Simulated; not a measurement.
## Worked sum: formation energy of Nb3Cl8 (P-3m1) from the elements

We look at the formation energy of Nb3Cl8 (P-3m1) from the elements. Reaction: 3 Nb (bcc) + 4 Cl2 (gas) → Nb3Cl8 (P-3m1). Negative: the products are lower in energy. The value is per atom of the solid.

Nb3Cl8 (P-3m1), 22 atoms in the cell; this is a cell whose start was taken from, or built on, an entry of a structure database, and that this text hasn't matched to a measured one; metallic (partly filled levels) with PBE; spin state with PBE: parallel moments, net moment 1.8 μB a cell. Conventional cell: a = 6.7285 Å, b = 6.7285 Å, c = 12.2240 Å, α = 90.00°, β = 90.00°, γ = 120.00°.

The program with PAW potentials; structures come from PBE+D3(BJ) relaxations, nuclei static, no net charge. The program runs with its default PAW set. Other levels take these structures. The lattices are those relaxed with PBE+D3(BJ), so at other levels the solids can be strained, which adds to the spread. Larger cells are relaxed from a start prepared with the learned potential CHGNet, on a coarser mesh till forces fall under 0.03 eV/Å, which some starts already meet. The PAW files were made for PBE and serve at the other functionals too. Space groups of crystals are read within 0.01 Å. The d electrons get no Hubbard U. Spin states are those reached from the starting moments, not proven ground states. Where moments are parallel, another order may lie lower.

Total energies of the cells in eV, at zero smearing width. They compare only within one column; the weights balance every element.

```tsv
cell	atoms	weight	PBE+D3(BJ)	RPBE
Nb3Cl8 (P-3m1)	22	+1	-44620.59933	-44714.28927
Nb (bcc)	1	−6	-4553.03052	-4559.14999
Cl2 (gas)	2	−8	-2158.91685	-2166.61720
```

PBE+D3(BJ): (-44620.59933) − 6 × (-4553.03052) − 8 × (-2158.91685) = -31.081 eV; dividing by 22 atoms gives -1.41 eV/atom.

RPBE: (-44714.28927) − 6 × (-4559.14999) − 8 × (-2166.61720) = -26.452 eV; dividing by 22 atoms gives -1.20 eV/atom.

What follows from the PBE+D3(BJ) value: A formula unit of Nb3Cl8 has 11 atoms, so it forms with -1.4128 × 11 = -15.541 eV, or -1499.5 kJ/mol at 96.485 kJ/mol per eV.
